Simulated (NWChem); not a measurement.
Species: C2H4ClFSi; SMILES C=C(Cl)[SiH2]F

```xyz
9

C     -1.7797     0.3415     0.0000
C     -0.4480     0.4141     0.0000
Cl     0.3887     1.9469     0.0000
Si     0.7204    -1.0454     0.0000
F     -0.1970    -2.3897     0.0000
H     -2.2584    -0.6420     0.0000
H     -2.4166     1.2310     0.0000
H      1.5604    -1.0383    -1.2265
H      1.5604    -1.0383     1.2265
```
Atoms are numbered in this order, from 1.

Computed with NWChem. Medium grid unless said otherwise, to which SCAN and Minnesota functionals are sensitive. Coordinates come from a PBE0/def2-SVP optimisation. Hybrids' shares of exact exchange are those that their runs print; pure functionals count as 0. The functionals differ in more than this share.

```
row               share of exact exchange  highest occupied level (eV)
----------------  -----------------------  ---------------------------
PBE/def2-TZVP                        0.00                        -6.68
r2SCAN/def2-TZVP                     0.00                        -6.92
TPSSh/def2-TZVP                      0.10                     withheld
B3LYP/def2-TZVP                      0.20                        -7.61
PBE0/def2-TZVP                       0.25                        -7.85
M06-2X/def2-TZVP                     0.54                        -9.05
```

Q: Fit a straight line of the last column on the one before it, predict the withheld value, and compare with the run.

A: 
1. Means of the 5 shown rows: x = 0.198, y = -7.622. Slope Σ(x − x̄)(y − ȳ)/Σ(x − x̄)² = -0.8257/0.1981 = -4.169; intercept -6.797.
2. The shown rows scatter about the line by 0.077 (root mean square); the largest residual is -0.12, at r2SCAN/def2-TZVP.
3. At x = 0.10 (TPSSh/def2-TZVP; inside the shown range) the line gives -7.21.
4. The run gives -7.18, +0.03 from the line, 0.4 times the scatter.
